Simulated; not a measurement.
Output of an unnamed-code run (abridged):

```
WARN dft: RAYON_NUM_THREADS=1 ignored (pool sized by the plan → 1); use --threads N
Pseudopotentials: kind: paw
Pseudopotential: V, paw, valence charge 13
Pseudopotential: Si, paw, valence charge 4
Crystal: 9 atoms, lattice volume = 112.535 Å³
Basis set: ecut = 420.4159175005146 eV, 2187 PW (Γ), exchange–correlation on 64×64×90 points (8 copies of the dense FFT grid, shifted against one another)
Bands: 41, of which v1, the nominal top of the filled ones, is band 32 counted from 1 (31 counted from 0)
Symmetry: 1 space group operations
Space group: P1 (ITA 1), of the structure as read, at distance tolerance 4.8e-5 Å
k-points: 99 of 196 (time reversal used)
PAW frozen core: V, regenerated for the run's functional, and the local potential with it
PAW frozen core: Si, regenerated for the run's functional, and the local potential with it
Initial density: superposition of atomic densities (chi_scale 0.1, normalization cell, long waves kept (reshape's long-wave potential 0.00 eV rms))
Initial wavefunctions: pseudopotential atomic-orbital guess
Eigensolver: davidson
Functional: x = pbesol(κ = 0.804, μ = 0.12345679012345678), c = pbesol(β = 0.046)
SCF iter   1: F=—  HF=-12391.071568 eV  |F-HF|=—  |Δ(HF+E_count)|=         —  Δρ=4.26e-2  dr2=3.10e0  ethr=3.10e-3  ⟨swp⟩=7.1  Hψ=17744  notcnv=0  defer=9
all-band conjugate gradients solve this SCF's bands
preconditioner: auto → Kerker (q_TF=auto, 2.477 Å⁻¹)
SCF iter   2: F=—  HF=-12390.516236 eV  |F-HF|=—  |Δ(HF+E_count)|=   5.55e-1  S|Δr|=    0.00e0  Δρ=2.71e-2  dr2=1.30e0  ethr=3.10e-3  ⟨swp⟩=2.0  Hψ=5466  notcnv=0  defer=251
SCF iter   3: F=—  HF=-12390.102386 eV  |F-HF|=—  |Δ(HF+E_count)|=   4.14e-1  S|Δr|=    0.00e0  Δρ=3.57e-3  dr2=1.30e-2  ethr=2.07e-3  ⟨swp⟩=2.0  Hψ=6411  notcnv=0  defer=260
SCF iter   4: F=—  HF=-12390.102934 eV  |F-HF|=—  |Δ(HF+E_count)|=   5.48e-4  S|Δr|=    0.00e0  Δρ=7.56e-4  dr2=5.78e-4  ethr=2.06e-5  ⟨swp⟩=2.4  Hψ=6579  notcnv=0  defer=249
SCF iter   5: F=—  HF=-12390.102619 eV  |F-HF|=—  |Δ(HF+E_count)|=   3.15e-4  S|Δr|=    0.00e0  Δρ=2.41e-4  dr2=5.33e-5  ethr=9.18e-7  ⟨swp⟩=2.3  Hψ=6018  notcnv=0  defer=249
SCF iter   6: F=—  HF=-12390.102652 eV  |F-HF|=—  |Δ(HF+E_count)|=   3.32e-5  S|Δr|=    0.00e0  Δρ=6.35e-5  dr2=5.00e-6  ethr=8.46e-8  ⟨swp⟩=2.0  Hψ=6300  notcnv=0  defer=249
SCF iter   7: F=—  HF=-12390.102651 eV  |F-HF|=—  |Δ(HF+E_count)|=   7.65e-7  S|Δr|=    0.00e0  Δρ=1.33e-5  dr2=1.64e-7  ethr=7.94e-9  ⟨swp⟩=2.1  Hψ=4771  notcnv=0  defer=249
SCF iter   8: F=-12390.102651 eV  HF=-12390.102651 eV  |F-HF|=3.57e-9  |Δ(HF+E_count)|=   4.18e-8  S|Δr|=    0.00e0  Δρ=2.80e-6  dr2=7.94e-9  ethr=1.59e-10  ⟨swp⟩=11.3  Hψ=16599  notcnv=0
SCF 1 converged in 8 iterations: F = -12390.102651 eV  dr2 = 7.94e-9
SCF converged after 8 iterations
Stability not checked (fill_not_monotonic)
Free energy (F): -12390.102651 eV
Harris-Foulkes:  -12390.102651 eV  (|F-HF|=3.57e-9)
Internal energy: -12390.102094 eV  (E = F + TS)
E sigma→0 (E₀):  -12390.102465 eV
Entropy (-TS):   -0.000558 eV (-0.062 meV/atom)
Fermi energy:    14.303129 eV
--- Per-component energies (eV) ---
  E_band       = -338.747904
  E_kinetic    = 1158.403195
  E_local      = -4049.724908  (includes V_loc(G=0)·N_el)
  E_nonlocal   = 386.722319
  E_hartree    = 1780.307607
  E_xc         = -693.109543
  E_vxc        = -741.793285  (∫ρ·V_xc dr)
  E_paw        = -6287.515631  (= ΣΔE_a)
  E_vpaw       = -652.977433  (= ΣTr[D̂ρ^β])
  E_aug_tail   = 0.003294  (compensation charges beyond the density's cutoff)
  E_ewald      = -4685.826829
  E_core_change = 0.638402  (= ΣΔE_core)
  E_smearing   = -0.000558  (= −TS)
  E_closure    = 0.000000  (closes the sum)
  Σ components = -12390.102651   (vs F -12390.102651, Δ=0.00e0)
--- Forces (eV/Å), atoms counted from 1 ---
  atom   1  V     -0.31202199     0.38557042     0.36128451
  atom   2  V     -0.47863805     0.01636342     0.24311216
  atom   3  V      0.41913976     0.04493860     0.19599728
  atom   4  Si     0.14611100    -0.19972522     0.48559487
  atom   5  Si    -0.13818840     0.22008249    -0.47128328
  atom   6  Si     0.23512733    -0.07946312     0.05673352
  atom   7  Si     0.15418755    -0.08267662    -0.03799060
  atom   8  Si     0.06719580    -0.30848902    -0.07459715
  atom   9  Si    -0.09291113     0.00339729    -0.75885322
  max |Σ_I F_I| component: 1.92e-6 eV/Å
--- Stress (GPa, compression-positive) ---
       -1.164050      -0.029394       0.644040
       -0.029394      -0.937275       0.436825
        0.644040       0.436825       0.324416
  P = ⅓ Tr σ = -0.5923 GPa (-5.923 kbar)
  The stress holds the Pulay correction. Without it, at fixed plane waves, as pw.x and ABINIT print it: P = -0.6730 GPa
--- Band table (eV; the first three rows and the last of 99) ---
  k-point 0: bands = ["-49.3451", "-49.3296", "-49.3218", "-23.4314", "-23.4268", "-23.4148", "-23.3497", "-23.3478", "-23.3365", "-23.2865", "-23.2815", "-23.2499", "0.6524", "3.9968", "4.0866", "8.1484", "8.9591", "8.9855", "9.0381", "9.1111", [...]
  k-point 1: bands = ["-49.3438", "-49.3324", "-49.3202", "-23.4478", "-23.4092", "-23.4022", "-23.3693", "-23.3529", "-23.3233", "-23.2953", "-23.2725", "-23.2526", "0.8846", "2.6508", "5.6117", "8.3305", "8.7673", "8.9095", "9.0962", "9.4532", [...]
  k-point 2: bands = ["-49.3420", "-49.3354", "-49.3191", "-23.4544", "-23.3954", "-23.3897", "-23.3766", "-23.3712", "-23.3119", "-23.3035", "-23.2646", "-23.2576", "1.5095", "1.6277", "6.8828", "7.8685", "8.6970", "8.7149", "8.8271", "9.8504", [...]
  k-point 98: bands = ["-49.3416", "-49.3310", "-49.3236", "-23.4495", "-23.4324", "-23.3970", "-23.3762", "-23.3390", "-23.3196", "-23.2914", "-23.2720", "-23.2592", "2.1352", "3.6949", "4.6714", "5.6481", "6.8869", "7.3587", "8.4572", "9.1869", [...]
```

The structure:

```
CELL_PARAMETERS angstrom
      4.53480     0.00000     0.00000
     -2.26740     3.92725     0.00000
      0.00000     0.00000     6.31890
ATOMIC_POSITIONS crystal
  V  0.00129 0.49284 0.16410
  V  0.50548 0.00060 0.49823
  V  0.49487 0.50077 0.83080
  Si 0.84099 0.67939 0.49543
  Si 0.16235 0.83278 0.83786
  Si 0.32336 0.16405 0.16578
  Si 0.16194 0.32935 0.50117
  Si 0.83564 0.16602 0.83385
  Si 0.67409 0.83420 0.17277
```

Reconstruct the input of this run.

Other spellings and defaults could give the same log, and not every line can be read from it. The input that was run (DFT, PBEsol, plane waves, PAW files made with PBE):

Input for the unnamed code:
```yaml
crystal:
  lattice:
    - [4.53480000, 0.00000000, 0.00000000]
    - [-2.26740000, 3.92725200, 0.00000000]
    - [0.00000000, 0.00000000, 6.31890000]
  atoms:
    - { symbol: V, position_ang: [-1.11160419, 1.93549509, 1.03692517] }
    - { symbol: V, position_ang: [2.29087212, 0.00236421, 3.14827187] }
    - { symbol: V, position_ang: [1.10868151, 1.96664998, 5.24975476] }
    - { symbol: Si, position_ang: [2.27325443, 2.66813574, 3.13058526] }
    - { symbol: Si, position_ang: [-1.15201379, 3.27051728, 5.29437251] }
    - { symbol: Si, position_ang: [1.09440142, 0.64426569, 1.04752829] }
    - { symbol: Si, position_ang: [-0.01240495, 1.29344437, 3.16686839] }
    - { symbol: Si, position_ang: [3.41304240, 0.65201416, 5.26902740] }
    - { symbol: Si, position_ang: [1.16537331, 3.27611755, 1.09171635] }
basis:
  ecutwfc: 30.9 Ry
kpoints:
  mp_grid: { grid: [7, 7, 4] }
hamiltonian:
  xc: pbesol
  pseudopotentials: { paw: { folder: ./paw }, kind: paw }
scf:
  occupations: { method: cold, width: 0.0037 Ry }
output:
  forces: true
  eigenvalues: true
  stress: true
```

The starting cell comes from a database of computed structures (which also holds hypothetical and non-ambient phases and stackings), without a prior relaxation at this level. Its atoms were displaced at random from the sites of space group no. 180. Spin polarisation is off. The unnamed code's pressure includes its estimate of the finite-basis (Pulay) stress.

The unnamed code is an electronic-structure program.
